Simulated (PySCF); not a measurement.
Gas-phase reaction: 2 GeHCl + 4 GeH₄ ⇌ 3 Ge₂H₆ + 2 Cl

Computed with PySCF and rigid-rotor harmonic-oscillator thermochemistry at 1 bar. † marks an energy on the PBE0/def2-TZVP geometry and frequencies; other levels use their own. MP2 and CCSD(T) freeze the core. Open shells (unrestricted): Cl (multiplicity 2); the rest are closed-shell singlets. Spin-orbit splitting is ignored; it lowers the true energy and changes the entropy of Cl. B3LYP is the form with VWN-RPA correlation. Ge: all electrons, no relativistic terms. GeHCl: computed as isolated molecules; such fragments, hydroxides, amides, oligomers or adducts are transient or little studied in the gas. MP2 isn't extrapolated to the basis-set limit. CCSD(T) isn't extrapolated to the basis-set limit.

```json
[
 {"level": "B3LYP/def2-TZVP†", "ΔH°(298 K), kJ": "?"},
 {"level": "CCSD(T)/def2-TZVPP†", "ΔH°(298 K), kJ": "219"},
 {"level": "HF/def2-TZVP†", "ΔH°(298 K), kJ": "168"},
 {"level": "M06-2X/def2-TZVP†", "ΔH°(298 K), kJ": "?"},
 {"level": "MP2/def2-TZVPP†", "ΔH°(298 K), kJ": "228"},
 {"level": "PBE0/def2-QZVP†", "ΔH°(298 K), kJ": "?"},
 {"level": "PBE0/def2-TZVP", "ΔH°(298 K), kJ": "245"},
 {"level": "r2SCAN/def2-TZVP†", "ΔH°(298 K), kJ": "241"},
 {"level": "LDA/def2-TZVP†", "ΔH°(298 K), kJ": "?"},
 {"level": "ωB97M-V/def2-TZVP†", "ΔH°(298 K), kJ": "280"},
 {"level": "ωB97X-V/def2-TZVP†", "ΔH°(298 K), kJ": "246"}
]
```

**Question.** Complete the blanks.

**Answer.** 
- B3LYP/def2-TZVP†, ΔH°(298 K), kJ: 292
- M06-2X/def2-TZVP†, ΔH°(298 K), kJ: 288
- PBE0/def2-QZVP†, ΔH°(298 K), kJ: 247
- LDA/def2-TZVP†, ΔH°(298 K), kJ: 280
